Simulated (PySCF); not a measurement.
Gas-phase reaction: 6 H2SiO + O2 ⇌ 2 Si(OH)4 + 4 SiH

Energies from PySCF (xtb for GFN2), thermal terms from the rigid-rotor harmonic-oscillator model, ideal gas at 1 bar. † marks an energy on the PBE0/def2-TZVP geometry and frequencies; other levels use their own. CCSD(T) freezes the core. 6-31G* has spherical d functions here. Open shells (unrestricted): O2 (multiplicity 3), SiH (multiplicity 2); the rest are closed-shell singlets. GFN2 has no spin-polarisation term. Spin-orbit splitting is ignored; it lowers the true energy and changes the entropy of SiH. B3LYP is the form with VWN-RPA correlation. H2SiO: computed as isolated molecules; such fragments, hydroxides, amides, oligomers or adducts are transient or little studied in the gas. CCSD(T) isn't extrapolated to the basis-set limit. Warning, large T1 diagnostic: H2SiO, SiH (CCSD(T)/def2-TZVPP†).

| level | ΔH°(298 K), kJ |
|---|---|
| B3LYP/6-31G* | ? |
| CCSD(T)/def2-TZVPP† | -611 |
| GFN2-xTB | 614 |
| PBE/def2-SVP | ? |
| PBE/def2-TZVP† | -430 |
| PBE0/def2-QZVP† | ? |
| PBE0/def2-SVP† | -614 |
| PBE0/def2-TZVP | ? |
| ωB97M-V/def2-TZVP† | -574 |

Q: Fill in the missing entries.

A: 
- B3LYP/6-31G*, ΔH°(298 K), kJ: -437
- PBE/def2-SVP, ΔH°(298 K), kJ: -434
- PBE0/def2-QZVP†, ΔH°(298 K), kJ: -603
- PBE0/def2-TZVP, ΔH°(298 K), kJ: -579
